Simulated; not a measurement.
HAlFO, SMILES `[OH][Al-][F]` (excited triplet; H–O–Al–F torsion 100°) (charge -1, multiplicity 3). This triplet is an excited state, 1.86 eV above the relaxed singlet at the level frozen-core CCSD(T)/aug-cc-pVTZ // PBE0-D3(BJ)/def2-TZVPD.

Level of theory: PBE/aug-cc-pVTZ // PBE0-D3(BJ)/def2-TZVPD.

Input for the program:
```yaml
crystal:
  periodic: [false, false, false]
  atoms:
    - { symbol: O, position_ang: [-0.987252, 0.116974, 0.391654] }
    - { symbol: Al, position_ang: [0.576851, 0.61438, -0.260112] }
    - { symbol: F, position_ang: [1.89807, -0.386229, 0.149386] }
    - { symbol: H, position_ang: [-1.487669, -0.345125, -0.280928] }
basis:
  gaussian: { orbitals: aug-cc-pVTZ }
hamiltonian:
  xc: pbe
total_charge: -1
magnetization:
  spin_polarized: true
  initial_magnetization: 2
```

Output:

```
Functional definition: PBE
841 factors; their error is unknown
mean field evaluation 1: about -11370.1170 eV, gradient 2.9e1 eV
mean field evaluation 2: about -11349.2357 eV, gradient 8.1e1 eV
mean field evaluation 4: about -11373.3116 eV, gradient 4.3e0 eV
mean field evaluation 8: about -11373.3740 eV, gradient 1.1e-1 eV
mean field evaluation 16: about -11373.3570 eV, gradient 2.5e-4 eV
mean field evaluation 32: about -11373.0082 eV, gradient 2.1e0 eV
mean field -11373.35698397 eV, -417.9631600226 hartree, gradient 1.3e-5 eV, S^2 2.001239; 10 other end points of the search recorded, 0 dependent functions left out
reference -11373.35703240 eV, -417.9631618026 hartree; 17, 15 occupied and 148, 150 virtual orbitals, 841 factors
Total energy: -11373.35703240 eV, -417.9631618026 hartree
```
